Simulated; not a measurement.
**How many bands does the GW gap of SnSeS (1T monolayer) need?**

Aim: see how the G0W0 gap of SnSeS (1T monolayer) on PBE moves with empty bands and screening cutoff, and what each rung costs.

Calculated with an electronic-structure code; G0W0 on PBE, plane waves, PAW; PAW set soft_1.

## Step 1: Set-up

The cell holds 3 atoms: 1 Sn, 1 S and 1 Se. Cell: a = 3.748 Å, b = 3.748 Å, c = 29.400 Å, α = 90.0°, β = 90.0°, γ = 120.0°. Vacuum lies along c.

The structure was relaxed with PBE-D3(BJ). The runs that relaxed it are not among those shown. The Coulomb interaction is cut off across the vacuum.

## Step 2: 213 empty bands, screening to 41 eV

Now the one-shot GW correction: screening in the RPA, then the self-energy of the levels asked for. This step takes PAW set soft_1 files.

File input.yaml:

```yaml
crystal:
  lattice:
    - [3.7481287437, 0.0, 0.0]
    - [-1.8740643718, 3.2459747087, 0.0]
    - [0.0, 0.0, 29.4]
  atoms:
    - { symbol: Sn, position: [0.0, 0.0, 0.5026622062] }
    - { symbol: S, position: [0.3333333333, 0.6666666667, 0.5523845853] }
    - { symbol: Se, position: [0.6666666667, 0.3333333333, 0.4476154147] }
  periodic: [true, true, false]
kpoints:
  mp_grid: { grid: [6, 6, 1] }
hamiltonian:
  xc: pbe
  pseudopotentials: { kind: paw, paw: { folder: soft_1 } }
scf:
  occupations: { method: fixed }
gw:
  n_empty_bands: 213
  ecut_chi: 41
  qp_bands: [v2, c2]
  qp_kpoints: band_edges
  screening: { model: contour_deformation }
```

Command:

```console
dft run input.yaml --threads 4 --pin off --max-ram 17510MiB --backend cpu --events-out ev --progress --plain --runs-dir out
```

Numbers of over 12 decimals in the logs are rounded to 6 here.

The log of the run:

```text
Engine: dft, aarch64-unknown-linux-gnu
Pseudopotentials: kind: paw
Pseudopotential: Sn, paw, valence charge 14, recommended cutoff 420 eV (normal), soft_1/Sn.paw
Pseudopotential: S, paw, valence charge 6, recommended cutoff 420 eV (normal), soft_1/S.paw
Pseudopotential: Se, paw, valence charge 16, recommended cutoff 420 eV (normal), soft_1/Se.paw
Functional definition: PBE
  parameter kappa = 0.804
  parameter beta = 0.066725
  exchange = pbe_x(kappa = kappa, mu = beta*pi^2/3)
  correlation = pbe_c(beta = beta)
Crystal: 3 atoms, lattice volume = 357.690 Å³
Basis set: ecut = 420 eV, 7023 PW (Γ)
Bands: 22, of which v1, the nominal top of the filled ones, is band 18 counted from 1 (17 counted from 0)
Symmetry: 6 space group operations
Space group: P3m1 (ITA 156), of the structure as read, at distance tolerance 7.1e-5 Å
k-points: 7 of 36 (time reversal used)
Non-local potential: Sn, projectors of the file, l = 0: 2, l = 1: 2, l = 2: 2, l = 3: 1
Non-local potential: S, projectors of the file, l = 0: 2, l = 1: 2, l = 2: 1
Non-local potential: Se, projectors of the file, l = 0: 2, l = 1: 2, l = 2: 3, l = 3: 1
PAW form: soft (Blöchl's): semilocal exchange-correlation on the pseudo side does not see the compensation charge
PAW one-centre angular grid: Sn, 590 points (default); XC on 64 Gauss nodes
PAW one-centre angular grid: S, 110 points (default); XC on 64 Gauss nodes
PAW one-centre angular grid: Se, 590 points (default); XC on 64 Gauss nodes
Initial density: superposition of atomic densities (neutral atoms: chi_scale 0, normalization atom)
Initial wavefunctions: pseudopotential atomic-orbital guess
Functional: x = pbe(κ = 0.804, μ = 0.219515), c = pbe(β = 0.066725)
SCF iter   1: F=—  HF=-12396.870534 eV  |F-HF|=—  |Δ(HF+E_count)|=         —  Δρ=1.60e-2  dr2=1.50e0  ethr=3.10e-3  ⟨swp⟩=7.9  Hψ=814  notcnv=0  defer=13
preconditioner: auto → none  [insulator: Δε(μ)=1.190 eV  Ē_g=15.374 eV  n_scr=16 (ndim 8)  ℏωp=10.0 eV  f_vac=0.763  ε∞_Penn≈1.4]
SCF iter   2: F=—  HF=-12396.610351 eV  |F-HF|=—  |Δ(HF+E_count)|=   2.60e-1  Δρ=9.01e-3  dr2=1.11e0  ethr=3.10e-3  ⟨swp⟩=5.0  Hψ=419  notcnv=0  defer=12
SCF iter   3: F=—  HF=-12396.705922 eV  |F-HF|=—  |Δ(HF+E_count)|=   9.56e-2  Δρ=8.05e-3  dr2=2.28e0  ethr=3.07e-3  ⟨swp⟩=5.4  Hψ=318  notcnv=0  defer=13
SCF iter   4: F=—  HF=-12396.470830 eV  |F-HF|=—  |Δ(HF+E_count)|=   2.35e-1  Δρ=3.76e-3  dr2=7.12e-2  ethr=3.07e-3  ⟨swp⟩=4.4  Hψ=270  notcnv=0  defer=13
SCF iter   5: F=—  HF=-12396.461652 eV  |F-HF|=—  |Δ(HF+E_count)|=   9.18e-3  Δρ=1.78e-3  dr2=7.31e-3  ethr=1.98e-4  ⟨swp⟩=4.4  Hψ=292  notcnv=0  defer=14
SCF iter   6: F=—  HF=-12396.462276 eV  |F-HF|=—  |Δ(HF+E_count)|=   6.24e-4  Δρ=3.09e-4  dr2=2.35e-4  ethr=2.03e-5  ⟨swp⟩=3.6  Hψ=264  notcnv=0  defer=14
SCF iter   7: F=—  HF=-12396.462338 eV  |F-HF|=—  |Δ(HF+E_count)|=   6.19e-5  Δρ=6.58e-5  dr2=1.66e-5  ethr=6.52e-7  ⟨swp⟩=3.9  Hψ=354  notcnv=0  defer=14
SCF iter   8: F=—  HF=-12396.462342 eV  |F-HF|=—  |Δ(HF+E_count)|=   3.83e-6  Δρ=2.08e-5  dr2=1.02e-6  ethr=4.60e-8  ⟨swp⟩=3.4  Hψ=313  notcnv=0  defer=14
SCF iter   9: F=—  HF=-12396.462343 eV  |F-HF|=—  |Δ(HF+E_count)|=   8.03e-7  Δρ=6.10e-6  dr2=1.01e-7  ethr=2.84e-9  ⟨swp⟩=3.1  Hψ=306  notcnv=0  defer=14
SCF iter  10: F=-12396.462343 eV  HF=-12396.462343 eV  |F-HF|=4.07e-9  |Δ(HF+E_count)|=   3.99e-8  Δρ=1.13e-6  dr2=7.78e-9  ethr=2.78e-10  ⟨swp⟩=15.7  Hψ=904  notcnv=0
SCF 1 converged in 10 iterations: F = -12396.462343 eV  dr2 = 7.78e-9
  greatest PAW one-centre occupation: 1.000 electrons in one spin orbital (limit 2), on the Se atom at site 2 (counted from 0), in its partial waves of l = 2
NSCF: frozen V_eff on 7 k-points
G₀W₀ screening: q 1/7
[... further progress lines ...]
SCF converged after 10 iterations
Free energy (F): -12396.462343 eV
Harris-Foulkes:  -12396.462343 eV  (|F-HF|=4.07e-9)
Internal energy: -12396.462343 eV  (E = F + TS)
E sigma→0 (E₀):  -12396.462343 eV
Fermi energy:    -6.152149 eV
--- Per-component energies (eV) ---
  E_band       = -979.523490
  E_kinetic    = 383.867968
  E_local      = -60991.581341  (includes V_loc(G=0)·N_el)
  E_nonlocal   = -174.819854
  E_hartree    = 30289.704692
  E_xc         = -298.572840
  E_vxc        = -251.758116  (∫ρ·V_xc dr)
  E_paw        = -7110.344838  (= ΣΔE_a)
  E_vpaw       = -524.637580  (= ΣTr[D̂ρ^β])
  E_aug_tail   = -0.000080  (compensation charges beyond the density's cutoff)
  E_ewald      = 25505.283951
  E_smearing   = -0.000000  (= −TS)
  E_closure    = 0.000000  (closes the sum)
  Σ components = -12396.462343   (vs F -12396.462343, Δ=0.00e0)
--- Band table (eV; the first three rows and the last of 7) ---
  k-point 0: bands = [... 14 lower, -7.0841, -7.0841, -6.1521, -6.1521, -4.4241, -2.8354, -1.3237, -1.3237]
  k-point 1: bands = [... 14 lower, -7.5874, -7.4506, -7.2030, -6.2309, -3.8195, -2.0925, -1.0540, -0.7684]
  k-point 2: bands = [... 14 lower, -8.4899, -8.3126, -7.0000, -6.4735, -4.6924, -1.8209, -0.5639, -0.2086]
  k-point 6: bands = [... 14 lower, -9.8217, -9.5444, -7.1866, -7.0375, -4.1596, -0.7465, -0.6381, 0.6052]
--- G₀W₀: contour deformation, 7 samples at zero and on the imaginary axis and 3 off it, 36 q-points, 213 empty bands' worth ---
  eigenvalues of the whole cell's RPA ε∞ on this k-mesh (on a slab, of 1 + 4πα/V) = 1.1646, 2.9686, 2.9686; static W/v taken at q = 0 is 0.538302
  bands read: the sum over 231 bands ends inside a degenerate multiplet in 1 slot, whose members it reads at an even weight; the widest, k=0: bands 231 to 232 (counted from 1) at 1/2 each
  gw.qp_kpoints: band_edges: 5 of 7 stored k-points solved, in 1 pass; an edge of the gap read off the rows below is read off those points alone
    valence top: of the k-points left out ik 4 came nearest to being solved in a further pass, in band 18 (counted from 1, as in the quasiparticle table): it holds the edge there only if its correction is more favourable than any solved in that band by at least 0.580 eV; those differ by 0.130 eV
    conduction bottom: of the k-points left out ik 5 came nearest to being solved in a further pass, in band 19 (counted from 1, as in the quasiparticle table): it holds the edge there only if its correction is more favourable than any solved in that band by at least 0.872 eV; those differ by 0.154 eV
    ik  band        ε_KS         Σx   Σc(E_QP)       V_xc       Z   E_QP_lin       E_QP  E_QP is
     0    17     -6.1521   -17.6267     1.8353   -15.5570  0.7303    -6.3884    -6.3866  root
     0    18     -6.1521   -17.6267     1.8353   -15.5570  0.7303    -6.3884    -6.3866  root
     0    19     -4.4241   -11.0856    -2.6621   -14.6204  0.7616    -3.5279    -3.5514  root
     0    20     -2.8354    -8.1679    -3.4552   -12.3822  0.7711    -2.0569    -2.0762  root
     1    17     -7.2030   -16.8989     2.4755   -14.0236  0.7056    -7.6107    -7.6026  root
     1    18     -6.2309   -17.6654     1.8860   -15.5471  0.7273    -6.4649    -6.4632  root
     1    19     -3.8195   -11.7211    -2.8759   -15.5789  0.7422    -2.7949    -2.8375  root
     1    20     -2.0925    -7.7547    -3.4844   -12.0035  0.7674    -1.3134    -1.3281  root
     2    17     -7.0000   -17.3388     2.4417   -14.5230  0.7096    -7.3803    -7.3740  root
     2    18     -6.4735   -17.6462     1.9978   -15.3877  0.7216    -6.7366    -6.7342  root
     2    19     -4.6924   -10.7058    -2.7211   -14.3062  0.7512    -3.7847    -3.8131  root
     2    20     -1.8209    -7.8097    -3.5512   -12.1402  0.7618    -1.0275    -1.0415  root
     3    17     -6.9797   -17.3413     2.3746   -14.5962  0.7089    -7.3560    -7.3501  root
     3    18     -6.5977   -17.6408     2.0526   -15.3143  0.7182    -6.8746    -6.8716  root
     3    19     -5.2160   -10.6489    -2.5246   -14.0012  0.7537    -4.3643    -4.3884  root
     3    20     -1.9293    -7.6562    -3.5609   -11.9790  0.7754    -1.1425    -1.1674  root
     6    17     -7.1866   -17.3294     2.5166   -14.4597  0.6992    -7.5460    -7.5396  root
     6    18     -7.0375   -17.1856     2.2643   -14.5594  0.7111    -7.4053    -7.3993  root
     6    19     -4.1596   -11.1236    -2.8651   -14.9430  0.7383    -3.1656    -3.2054  root
     6    20     -0.7465    -7.8390    -3.7622   -12.4278  0.7566     0.1160     0.0801  root
```

Wall time 2 min (4 threads of Arm Neoverse N1, shared host); peak memory 2.1 GiB; 7.6 min of CPU time.

The column dr2 measures how far the density is from self-consistency, as an energy; F and HF (Harris–Foulkes) agree once it is small.

Numbers from this step:

```yaml
bands_summed: 231
plane_waves_in_the_screening_matrix: 181
q_points_in_the_mesh: 36
g0w0_gap_on_the_mesh: 1.998 eV
k_of_the_valence_top: 0, 0, 0
k_of_the_conduction_bottom: 0, -0.5, 0
starting_gap_on_the_mesh: 0.9362 eV
z_at_the_valence_top: 0.7303
z_at_the_conduction_bottom: 0.7537
least_direct_g0w0_gap_on_the_computed_points: 2.483 eV
```

The gap on the mesh goes from 0.94 eV to 2.00 eV, a correction of +1.06 eV. Between the two edge states, bare exchange in place of the xc potential would open the gap by 5.42 eV, and correlation takes back 4.36 eV.

## Step 3: 527 empty bands, screening to 75 eV

Another rung: the empty bands reach about as high as the screening cutoff, so the two stay in balance.

Changes to input.yaml since step 2:

```diff
@@ -17,5 +17,6 @@
   occupations: { method: fixed }
+  convergence: { dr2_threshold: 1.0e-10 }
 gw:
-  n_empty_bands: 213
-  ecut_chi: 41
+  n_empty_bands: 527
+  ecut_chi: 75.0
   qp_bands: [v2, c2]
```

The log of the run:

```text
[...]
Crystal: 3 atoms, lattice volume = 357.690 Å³
Basis set: ecut = 420 eV, 7023 PW (Γ)
Bands: 22, of which v1, the nominal top of the filled ones, is band 18 counted from 1 (17 counted from 0)
[... 1 set-up line left out ...]
[...]
k-points: 7 of 36 (time reversal used)
[...]
SCF iter   1: F=—  HF=-12396.870534 eV  |F-HF|=—  |Δ(HF+E_count)|=         —  Δρ=1.60e-2  dr2=1.50e0  ethr=3.10e-3  ⟨swp⟩=7.9  Hψ=814  notcnv=0  defer=13
[...]
SCF iter  14: F=-12396.462343 eV  HF=-12396.462343 eV  |F-HF|=7.28e-11  |Δ(HF+E_count)|=  2.18e-11  Δρ=3.65e-8  dr2=3.77e-11  ethr=1.00e-12  ⟨swp⟩=2.6  Hψ=418  notcnv=0
SCF 1 converged in 14 iterations: F = -12396.462343 eV  dr2 = 3.77e-11
[...]
NSCF: frozen V_eff on 7 k-points
G₀W₀ screening: q 1/7
[... further progress lines ...]
SCF converged after 14 iterations
Free energy (F): -12396.462343 eV
[...]
Internal energy: -12396.462343 eV  (E = F + TS)
E sigma→0 (E₀):  -12396.462343 eV
Fermi energy:    -6.152153 eV
[...]
--- Band table (eV; the first three rows and the last of 7) ---
  k-point 0: bands = [... 14 lower, -7.0841, -7.0841, -6.1522, -6.1522, -4.4241, -2.8354, -1.3237, -1.3237]
  k-point 1: bands = [... 14 lower, -7.5874, -7.4507, -7.2030, -6.2309, -3.8195, -2.0925, -1.0540, -0.7684]
  k-point 2: bands = [... 14 lower, -8.4899, -8.3126, -7.0000, -6.4735, -4.6924, -1.8209, -0.5639, -0.2086]
  k-point 6: bands = [... 14 lower, -9.8217, -9.5445, -7.1866, -7.0375, -4.1596, -0.7465, -0.6381, 0.6052]
[...]
0    17     -6.1522   -17.6267     1.5391   -15.5570  0.7242    -6.6930    -6.6828  root
     0    18     -6.1522   -17.6267     1.5391   -15.5570  0.7242    -6.6930    -6.6828  root
     0    19     -4.4241   -11.0856    -2.9241   -14.6204  0.7567    -3.8057    -3.8134  root
     0    20     -2.8354    -8.1679    -3.6669   -12.3822  0.7697    -2.2788    -2.2880  root
     1    17     -7.2030   -16.8989     2.2384   -14.0236  0.7014    -7.8618    -7.8399  root
     1    18     -6.2309   -17.6654     1.5976   -15.5471  0.7209    -6.7614    -6.7516  root
     1    19     -3.8195   -11.7210    -3.1771   -15.5789  0.7372    -3.1210    -3.1387  root
     1    20     -2.0925    -7.7547    -3.7044   -12.0035  0.7671    -1.5420    -1.5482  root
[...]
6    17     -7.1866   -17.3294     2.2787   -14.4597  0.6937    -7.7950    -7.7776  root
     6    18     -7.0375   -17.1856     2.0202   -14.5594  0.7062    -7.6640    -7.6436  root
     6    19     -4.1596   -11.1236    -3.1506   -14.9430  0.7336    -3.4747    -3.4909  root
     6    20     -0.7465    -7.8389    -3.9966   -12.4278  0.7522    -0.1374    -0.1542  root
```

Run time: 11 min. Hardware: 4 threads; peak memory 5.8 GiB; 44 min of CPU time.

Numbers from this step:

* bands summed: 545
* plane waves in the screening matrix: 551
* q-points in the mesh: 36
* G0W0 gap on the mesh: 2.032 eV
* k of the valence top: 0, 0, 0
* k of the conduction bottom: 0, -0.5, 0
* starting gap on the mesh: 0.9362 eV
* Z at the valence top: 0.7242
* Z at the conduction bottom: 0.7497
* least direct G0W0 gap on the computed points: 2.486 eV

Against the run with 6×6×1 mesh, 213 empty bands, screening to 41 eV, PAW set soft_1 files, the gap moves by +0.03 eV.

## Step 4: Side by side

Times are wall times on 4 threads of Arm Neoverse N1, shared host, good to a factor of about two.

```
 mesh           files            frequency  bands summed  cutoff (eV)  start (eV)  G0W0 (eV)    time  host memory (GiB)
6×6×1  PAW set soft_1  contour deformation           231           41       0.936      1.998   2 min                2.1
6×6×1  PAW set soft_1  contour deformation           545           75       0.936      2.032  11 min                5.8
```

The parts of the quasiparticle energy at the two band edges (eV; QP = start + Σx + Σc − Vxc):

```
      run               edge  start      Σx     Σc     Vxc     Z     QP
231 bands        valence top  -6.15  -17.63   1.84  -15.56  0.73  -6.39
231 bands  conduction bottom  -5.22  -10.65  -2.52  -14.00  0.75  -4.39
545 bands        valence top  -6.15  -17.63   1.54  -15.56  0.72  -6.68
545 bands  conduction bottom  -5.22  -10.65  -2.79  -14.00  0.75  -4.65
```

## Step 5: Outcome

```json
{
 "231 bands, 41 eV": "1.998 eV",
 "545 bands, 75 eV": "2.032 eV",
 "estimated limit in bands and cutoff": "2.06 eV",
 "mesh and start": "6×6×1, PBE"
}
```

In words: A line in one over the bands through the two rungs gives 2.06 eV, +0.02 eV from the top rung; with two points alone it is an unchecked estimate. The rungs stand 0.06 eV (231 bands) and 0.02 eV (545 bands) from it. From 231 to 545 bands the gap moves by +0.03 eV while the time grows 5.7-fold. Σc changes by −0.30 eV at the valence top and −0.26 eV at the conduction bottom, so the levels themselves move more than the gap between them. The mesh in the plane is coarse for a sheet; gap and any exciton binding can still move on denser ones. The many-body steps are scalar-relativistic: spin-orbit coupling is not in them.

[Paths, hosts, dates, memory and timing lines, banners, echoed tables and standing remarks are left out of the program output.]

[Logs are printed without paths, hosts, clocks, repeated set-up lines and the standing remarks that a program may print on its own settings, such as how far it seeks lower states.]

[Runs of the session that timed out or met a known fault of the program may be left out.]

[Cells called generated may have been cut or substituted from an entry of the Crystallography Open Database or the Materials Project.]

[Hosts, paths, dates, database ids (printed as entryN), source tags and the programs' standing remarks are cut or masked in the printed files.]
